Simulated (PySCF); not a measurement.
Vertical excitations of a molecule C3H5NO from TDDFT-PBE/def2-SVPD (PySCF), as energy in eV (oscillator strength): 6.38 (0.003), 6.74 (0.010), 6.87 (0.032), 7.38 (0.003), 7.42 (0.014), 7.55 (0.011), 7.73 (0.002), 7.75 (0.010), 7.79 (0.030), 7.99 (0.006). Lowest triplet (TDA): 6.14 eV. The structure is a stationary point at PBE0-D3(BJ)/def2-SVP. One conformer was computed; it need not be the lowest.

Task: Pick the molecule that these values belong to.
A. C/N=C\C=O
B. CC1=NCO1
C. N#CCCO
D. C/C=N\C=O

Result: C, N#CCCO
